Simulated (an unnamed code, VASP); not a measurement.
## HfZnB (HfZnB in the AlB2 type): VASP beside the unnamed code

Aim: how closely do two programs agree when they are given the same cell, functional and k mesh? The cell is generated by rule, not measured, and may not be a known phase. The cell is taken from a series of runs on this material, whose earlier steps may have relaxed, scaled, displaced or heated it; both programs get it as it stands.

Program: the unnamed code. Level of theory: plane waves, with VASP 6.6.1 beside it; PBEsol. Results are calculated unless marked as measured.

### Step 1. Set-up

It takes space group P-6m2 (No. 187, hexagonal). The conventional cell has a = 3.660 Å, b = 3.660 Å, c = 3.843 Å, α = 90.00°, β = 90.00°, γ = 120.00°. Hf has 6 Zn at 2.86 Å and 6 B at 2.86 Å nearest. B has 3 Zn at 2.11 Å and 6 Hf at 2.86 Å nearest. Nearest to Zn lie 3 B at 2.11 Å and 6 Hf at 2.86 Å. Farther neighbours are not listed.

### Step 2. The unnamed code: single point, PBEsol

The unnamed code runs on its PAW soft_1 files.

With cell and atoms fixed, the geometry can't cause a difference; cores, projectors, grids and the points listed under the comparison can.

Input file input.yaml:

```yaml
crystal:
  lattice:
    - [3.65974, 0.0, 0.0]
    - [-1.82987, 3.16943, 0.0]
    - [0.0, 0.0, 3.84273]
  atoms:
    - { symbol: Hf, position: [0.0, 0.0, 0.0] }
    - { symbol: B, position: [0.33333333, 0.66666667, 0.5] }
    - { symbol: Zn, position: [0.66666667, 0.33333333, 0.5] }
kpoints:
  mp_grid: { grid: [6, 6, 6] }
hamiltonian:
  xc: pbesol
  pseudopotentials: { kind: paw, paw: { folder: soft_1 }, xc_functional: pbe }
scf:
  occupations: { method: gaussian, width: 0.1 }
output:
  forces: true
  stress: true
  eigenvalues: true
```

The run is started by

```console
> dft run input.yaml --threads 4 --pin off --max-ram 12288MiB --backend cpu --events-out ev --progress --plain --runs-dir out
```

Numbers of over 12 decimals in the logs are rounded to 6 here.

The log of the run:

```text
Engine: dft, aarch64-unknown-linux-gnu
Pseudopotentials: kind: paw
Pseudopotential: Hf, paw, valence charge 26, recommended cutoff 420 eV (normal), soft_1/Hf.paw
Pseudopotential: B, paw, valence charge 3, recommended cutoff 420 eV (normal), soft_1/B.paw
Pseudopotential: Zn, paw, valence charge 12, recommended cutoff 420 eV (normal), soft_1/Zn.paw
Functional definition: PBEsol
  exchange = pbesol_x
  correlation = pbesol_c
Crystal: 3 atoms, lattice volume = 44.573 Å³
Basis set: ecut = 420 eV, 877 PW (Γ), exchange–correlation on 50×50×54 points (8 copies of the dense FFT grid, shifted against one another)
Bands: 25, of which v1, the nominal top of the filled ones, is band 21 counted from 1 (20 counted from 0)
Symmetry: 12 space group operations
Space group: P-6m2 (ITA 187), of the structure as read, at distance tolerance 3.5e-5 Å
k-points: 28 of 216 (time reversal used)
Non-local potential: Hf, projectors of the file, l = 0: 3, l = 1: 2, l = 2: 2, l = 3: 3
Non-local potential: B, projectors of the file, l = 0: 2, l = 1: 2, l = 2: 1
Non-local potential: Zn, projectors of the file, l = 0: 2, l = 1: 2, l = 2: 3, l = 3: 1
PAW form: soft (Blöchl's): semilocal exchange-correlation on the pseudo side does not see the compensation charge
PAW frozen core: Hf, regenerated for the run's functional, and the local potential with it (the file was generated under x = pbe(κ = 0.804, μ = 0.219515), c = pbe(β = 0.066725))
PAW frozen core: B, regenerated for the run's functional, and the local potential with it (the file was generated under x = pbe(κ = 0.804, μ = 0.219515), c = pbe(β = 0.066725))
PAW frozen core: Zn, regenerated for the run's functional, and the local potential with it (the file was generated under x = pbe(κ = 0.804, μ = 0.219515), c = pbe(β = 0.066725))
PAW one-centre angular grid: Hf, 590 points (default); XC on 64 Gauss nodes
PAW one-centre angular grid: B, 110 points (default); XC on 64 Gauss nodes
PAW one-centre angular grid: Zn, 590 points (default); XC on 64 Gauss nodes
Initial density: superposition of atomic densities (chi_scale 0.1, normalization cell, long waves kept (reshape's long-wave potential 0.00 eV rms))
Initial wavefunctions: pseudopotential atomic-orbital guess
Functional: x = pbesol(κ = 0.804, μ = 0.123457), c = pbesol(β = 0.046)
SCF iter   1: F=—  HF=-19034.409258 eV  |F-HF|=—  |Δ(HF+E_count)|=         —  Δρ=1.46e-1  dr2=7.28e0  ethr=3.10e-3  ⟨swp⟩=5.0  Hψ=2946  notcnv=0
preconditioner: auto → Resta (q_TF=auto, 2.691 Å⁻¹)  ε∞=7.0  [insulator: Δε(μ)=0.127 eV  Ē_g=14.194 eV  σ=0.100 eV  W_gap=0.63  n_scr=20 (ndim 8)  ℏωp=34.7 eV  f_vac=0.000  D(μ)=1.27/eV (n_scr^D=8)  ε∞_Penn≈7.0]
SCF iter   2: F=—  HF=-19033.107504 eV  |F-HF|=—  |Δ(HF+E_count)|=    1.30e0  Δρ=3.64e-2  dr2=7.96e-1  ethr=3.10e-3  ⟨swp⟩=2.7  Hψ=1331  notcnv=0  defer=10
SCF iter   3: F=—  HF=-19032.893599 eV  |F-HF|=—  |Δ(HF+E_count)|=   2.14e-1  Δρ=2.05e-2  dr2=2.13e-1  ethr=1.94e-3  ⟨swp⟩=2.0  Hψ=1035  notcnv=0  defer=11
SCF iter   4: F=—  HF=-19032.848016 eV  |F-HF|=—  |Δ(HF+E_count)|=   4.56e-2  Δρ=4.86e-3  dr2=7.78e-3  ethr=5.20e-4  ⟨swp⟩=2.0  Hψ=1075  notcnv=0  defer=11
SCF iter   5: F=—  HF=-19032.849206 eV  |F-HF|=—  |Δ(HF+E_count)|=   1.19e-3  Δρ=3.69e-3  dr2=2.42e-3  ethr=1.90e-5  ⟨swp⟩=2.0  Hψ=1483  notcnv=0  defer=10
SCF iter   6: F=—  HF=-19032.848524 eV  |F-HF|=—  |Δ(HF+E_count)|=   6.81e-4  Δρ=2.25e-3  dr2=1.04e-3  ethr=5.91e-6  ⟨swp⟩=2.9  Hψ=1430  notcnv=0  defer=10
SCF iter   7: F=—  HF=-19032.848067 eV  |F-HF|=—  |Δ(HF+E_count)|=   4.57e-4  Δρ=6.35e-4  dr2=1.05e-4  ethr=2.54e-6  ⟨swp⟩=2.1  Hψ=1192  notcnv=0  defer=10
SCF iter   8: F=—  HF=-19032.848035 eV  |F-HF|=—  |Δ(HF+E_count)|=   3.26e-5  Δρ=3.56e-5  dr2=3.25e-7  ethr=2.57e-7  ⟨swp⟩=2.0  Hψ=1236  notcnv=0  defer=10
SCF iter   9: F=—  HF=-19032.848054 eV  |F-HF|=—  |Δ(HF+E_count)|=   1.93e-5  Δρ=1.32e-5  dr2=4.65e-8  ethr=2.44e-10  ⟨swp⟩=7.6  Hψ=3688  notcnv=0
SCF iter  10: F=-19032.848054 eV  HF=-19032.848054 eV  |F-HF|=1.82e-10  |Δ(HF+E_count)|=   4.84e-8  Δρ=1.84e-6  dr2=1.27e-9  ethr=1.13e-10  ⟨swp⟩=4.9  Hψ=2514  notcnv=0
SCF 1 converged in 10 iterations: F = -19032.848054 eV  dr2 = 1.27e-9
  greatest PAW one-centre occupation: 0.998 electrons in one spin orbital (limit 2), on the Hf atom at site 0 (counted from 0), in its partial waves of l = 3
SCF converged after 10 iterations
Free energy (F): -19032.848054 eV
Harris-Foulkes:  -19032.848054 eV  (|F-HF|=1.82e-10)
Internal energy: -19032.843689 eV  (E = F + TS)
E sigma→0 (E₀):  -19032.845872 eV
Entropy (-TS):   -0.004365 eV (-1.455 meV/atom)
Fermi energy:    13.755553 eV
--- Per-component energies (eV) ---
  E_band       = -15.232024
  E_kinetic    = 596.250188
  E_local      = -8603.731737  (includes V_loc(G=0)·N_el)
  E_nonlocal   = 887.085597
  E_hartree    = 3959.895687
  E_xc         = -372.977233
  E_vxc        = -342.023128  (∫ρ·V_xc dr)
  E_paw        = -9504.732254  (= ΣΔE_a)
  E_vpaw       = -472.607216  (= ΣTr[D̂ρ^β])
  E_aug_tail   = -0.000138  (compensation charges beyond the density's cutoff)
  E_ewald      = -5996.696922
  E_core_change = 2.063123  (= ΣΔE_core)
  E_smearing   = -0.004365  (= −TS)
  E_closure    = 0.000000  (closes the sum)
  Σ components = -19032.848054   (vs F -19032.848054, Δ=0.00e0)
--- Forces (eV/Å), atoms counted from 1 ---
  atom   1  Hf    -0.00000000     0.00000000     0.00000000
  atom   2  B      0.00000000     0.00000000     0.00000000
  atom   3  Zn     0.00000000    -0.00000000     0.00000000
  max |Σ_I F_I| component: 3.70e-17 eV/Å
--- Stress (GPa, compression-positive) ---
      -12.826090       0.000000       0.000000
        0.000000     -12.826090       0.000000
        0.000000       0.000000     -23.453811
  P = ⅓ Tr σ = -16.3687 GPa (-163.687 kbar)
--- Band table (eV; the first three rows and the last of 28) ---
  k-point 0: bands = [... 17 lower, 13.0720, 13.3953, 13.3953, 13.4679, 16.8790, 16.8790, 17.6250, 18.3126]
  k-point 1: bands = [... 17 lower, 11.3593, 13.6553, 13.6553, 14.6729, 16.2056, 16.2056, 18.0581, 18.2388]
  k-point 2: bands = [... 17 lower, 9.3756, 14.3860, 14.3860, 15.4448, 15.4448, 15.8414, 17.1577, 17.1577]
  k-point 27: bands = [... 17 lower, 8.6196, 11.2000, 12.1358, 12.6724, 17.0538, 17.6191, 18.4405, 19.2255]
```

Elapsed: 1.2 s, on 4 threads of Arm Neoverse V2, shared host; peak memory 0.36 GiB.

Reading the cycles: dr2 is the Hartree energy of the density residual (eV), the measure of convergence; HF is the Harris–Foulkes estimate of the energy, which meets the free energy F at convergence.

The run ends at a pressure of -16.37 GPa.

### Step 3. VASP: single point, PBEsol

The same cell, functional, mesh and smearing now go to VASP, with its own data sets.

Lines of VASP's logs that name or quote its potential files are left out.

Input file INCAR:

```
SYSTEM = HfZnB
PREC = Accurate
ENCUT = 500
EDIFF = 1E-06
NELM = 120
ISMEAR = 0
SIGMA = 0.1
LREAL = .FALSE.
ALGO = Normal
GGA = PS
NBANDS = 18
LASPH = .TRUE.
LORBIT = 11
LWAVE = .FALSE.
LCHARG = .FALSE.
ISIF = 2
GGA_COMPAT = .FALSE.
```

Input file POSCAR:

```
HfZnB
1.0
    3.6597400000      0.0000000000      0.0000000000
   -1.8298700000      3.1694300000      0.0000000000
    0.0000000000      0.0000000000      3.8427300000
Hf B Zn
1 1 1
Direct
    0.0000000000      0.0000000000      0.0000000000
    0.3333333333      0.6666666667      0.5000000000
    0.6666666667      0.3333333333      0.5000000000
```

Input file KPOINTS:

```
Automatic mesh
0
Gamma
6 6 6
0 0 0
```

Potentials, in the order of the species: Hf_pv, B and Zn (PBE family, release 64).

The run is started by

```console
> mpirun -np 1 vasp_std
```

The log of the run:

```text
[banner, memory and clock lines left out]
running    1 mpi-ranks, on    1 nodes
 distrk:  each k-point on    1 cores,    1 groups
 distr:  one band on    1 cores,    1 groups

 POSCAR found type information on POSCAR HfB Zn
 POSCAR found :  3 types and       3 ions
|                                                                             |
|               ----> ADVICE to this user running VASP <----                  |
|                                                                             |
|     You enforced a specific xc type in the INCAR file but a different       |
|     [... a line on the potential file left out ...]
|     I HOPE YOU KNOW WHAT YOU ARE DOING!                                     |
|                                                                             |

 LDA part: xc-table for (Slater+PW92), standard interpolation
 POSCAR, INCAR and KPOINTS ok, starting setup
 FFT: planning ... GRIDC
 FFT: planning ... GRID_SOFT
 FFT: planning ... GRID
 WAVECAR not read
 entering main loop
       N       E                     dE             d eps       ncg     rms          rms(c)
DAV:   1     0.107355550253E+03    0.10736E+03   -0.12358E+04  1008   0.155E+03
DAV:   2    -0.158674700880E+02   -0.12322E+03   -0.12018E+03  1066   0.323E+02
DAV:   3    -0.219983694080E+02   -0.61309E+01   -0.60728E+01  1290   0.683E+01
DAV:   4    -0.220730447352E+02   -0.74675E-01   -0.74557E-01  1256   0.687E+00
DAV:   5    -0.220737445080E+02   -0.69977E-03   -0.69966E-03  1218   0.718E-01    0.370E+01
DAV:   6    -0.196335168760E+02    0.24402E+01   -0.89629E+00  1320   0.493E+01    0.282E+01
DAV:   7    -0.196264780973E+02    0.70388E-02   -0.13008E+00  1318   0.137E+01    0.130E+01
DAV:   8    -0.196095009339E+02    0.16977E-01   -0.39359E-01  1298   0.814E+00    0.902E-01
DAV:   9    -0.195946054669E+02    0.14895E-01   -0.67547E-02  1328   0.406E+00    0.388E-01
DAV:  10    -0.195943989044E+02    0.20656E-03   -0.81946E-03  1382   0.707E-01    0.288E-01
DAV:  11    -0.195941093658E+02    0.28954E-03   -0.17491E-03  1320   0.312E-01    0.364E-02
DAV:  12    -0.195941141238E+02   -0.47579E-05   -0.12137E-04  1294   0.672E-02    0.520E-02
DAV:  13    -0.195941051405E+02    0.89833E-05   -0.49022E-05  1180   0.328E-02    0.110E-02
DAV:  14    -0.195941053228E+02   -0.18235E-06   -0.24483E-06   996   0.107E-02
   1 F= -.19594105E+02 E0= -.19591931E+02  d E =-.434954E-02
```

OUTCAR, selected parts (step 3):

```text
ion  position               nearest neighbor table
   1  0.000  0.000  0.000-   2 2.86   3 2.86   2 2.86   3 2.86   3 2.86   3 2.86   2 2.86   2 2.86
                             3 2.86   3 2.86   2 2.86   2 2.86
   2  0.333  0.667  0.500-   3 2.11   3 2.11   3 2.11   1 2.86   1 2.86   1 2.86   1 2.86   1 2.86
                             1 2.86
   3  0.667  0.333  0.500-   2 2.11   2 2.11   2 2.11   1 2.86   1 2.86   1 2.86   1 2.86   1 2.86
                             1 2.86

  LATTYP: Found a hexagonal cell.
 ALAT       =     3.6597400000
 C/A-ratio  =     1.0500008197

 Subroutine GETGRP returns: Found 12 space group operations
 (whereof 12 operations were pure point group operations)

The static configuration has the point symmetry D_3h.

 Found     28 irreducible k-points:

   k-points           NKPTS =     28   k-points in BZ     NKDIM =     28   number of bands    NBANDS=     18

   dimension x,y,z NGX =    28 NGY =   28 NGZ =   28
   dimension x,y,z NGXF=    56 NGYF=   56 NGZF=   56

   ENCUT  =  500.0 eV  36.75 Ry    6.06 a.u.   6.67  6.67  7.01*2*pi/ulx,y,z

   NELECT =      25.0000    total number of electrons

 k-points in reciprocal lattice and weights: Automatic mesh
   0.00000000  0.00000000  0.00000000       0.005
   0.16666667  0.00000000  0.00000000       0.028
   0.33333333  0.00000000  0.00000000       0.028
   0.50000000  0.00000000  0.00000000       0.014
   0.16666667  0.16666667  0.00000000       0.028
   0.33333333  0.16666667  0.00000000       0.056
   0.33333333  0.33333333  0.00000000       0.009
   0.00000000  0.00000000  0.16666667       0.009
   0.16666667  0.00000000  0.16666667       0.056
[...]
0.33333333  0.16666667  0.50000000       0.056
   0.33333333  0.33333333  0.50000000       0.009

 average (electrostatic) potential at core
       1 -38.4817       2 -28.3483       3 -35.1548

 E-fermi :   3.9004

 k-point     1 :       0.0000    0.0000    0.0000
  band No.  band energies     occupation
    ...
      9      -3.0629      2.00000
     10       3.2142      2.00000
     11       3.5448      2.00000
     12       3.5448      2.00000
     13       3.6180      1.99994
     14       7.0255      0.00000
     15       7.0255      0.00000
     16       7.7930      0.00000
     17       8.4624      0.00000
     18       8.4624      0.00000

 k-point     2 :       0.1667    0.0000    0.0000
  band No.  band energies     occupation
    ...
      9      -3.0780      2.00000
     10       2.3429      2.00000
     11       3.2711      2.00000
     12       3.4614      2.00000
     13       3.6053      1.99997
     14       6.9249      0.00000
     15       7.0607      0.00000
     16       7.7622      0.00000
     17       7.8214      0.00000
     18       8.8271      0.00000

 k-point     3 :       0.3333    0.0000    0.0000
  band No.  band energies     occupation
    ...
      9      -3.1082      2.00000
     10       0.1219      2.00000
     11       2.9138      2.00000
     12       3.5246      2.00000
     13       3.5421      2.00000
     14       6.7389      0.00000
     15       6.8283      0.00000
     16       7.6357      0.00000
     17       8.3250      0.00000
     18       9.1960      0.00000

  Total       -3.5960477     -3.5960527     -6.6452795      0.0000000      0.0000000      0.0000000
  in kB     -129.2601806   -129.2603592   -238.8650244      0.0000000      0.0000000      0.0000000
  external PRESSURE =    -165.7951881 kB  Pullay stress =       0.0000000 kB

  energy-cutoff  :      500.00
  volume of cell :       44.57
      direct lattice vectors                 reciprocal lattice vectors
     3.659740000  0.000000000  0.000000000     0.273243454  0.157757073  0.000000000
    -1.829870000  3.169430000  0.000000000     0.000000000  0.315514146  0.000000000
     0.000000000  0.000000000  3.842730000     0.000000000  0.000000000  0.260231658

 POSITION                                       TOTAL-FORCE (eV/Angst)
 -----------------------------------------------------------------------------------
      0.00000      0.00000      0.00000         0.000000      0.000000      0.000000
     -0.00000      2.11295      1.92136        -0.000000      0.000000      0.000000
      1.82987      1.05648      1.92136         0.000000      0.000000      0.000000
 -----------------------------------------------------------------------------------
    total drift:                               -0.000001     -0.000004      0.000000

  FREE ENERGIE OF THE ION-ELECTRON SYSTEM (eV)
  ---------------------------------------------------
  free  energy   TOTEN  =       -19.5941053228 eV

  energy  without entropy=      -19.5897557820  energy(sigma->0) =      -19.59193055

 total charge
# of ion       s       p       d       tot
------------------------------------------
    1        0.260   6.359   1.427   8.046
    2        0.644   1.015   0.000   1.660
    3        0.663   0.782   9.691  11.136
--------------------------------------------------
tot          1.566   8.157  11.118  20.841

[... 3 further parts left out ...]
```

Harder data sets than Hf_pv exist (the GW ones), and pressures, volumes and forces can shift noticeably with them.

### Step 4. Differences

Known differences besides the potentials themselves: the data sets hold 41 valence electrons in the unnamed code (on its PAW soft_1 files) and 25 in VASP; the cutoff is 420 eV in the unnamed code and 500 eV in VASP; the unnamed code makes its cores anew for this functional, VASP keeps those of its PBE data sets. Total energies have different zeros and are not compared.

Compared:

| quantity | unnamed code | VASP | difference |
| --- | --- | --- | --- |
| pressure (GPa) | -16.37 | -16.58 | +0.21 |

(Part 1 of 2 ends here.)

[Lines on the potential files, build, host, timing and source positions are cut from VASP's logs without a mark.]

[Logs are printed without paths, hosts, clocks, repeated set-up lines and the standing remarks that a program may print on its own settings, such as how far it seeks lower states.]

[Hosts, paths, dates, database ids (printed as entryN), source tags and the programs' standing remarks are cut or masked in the printed files.]

[VASP runs that did not converge can be left out without a line of their own.]
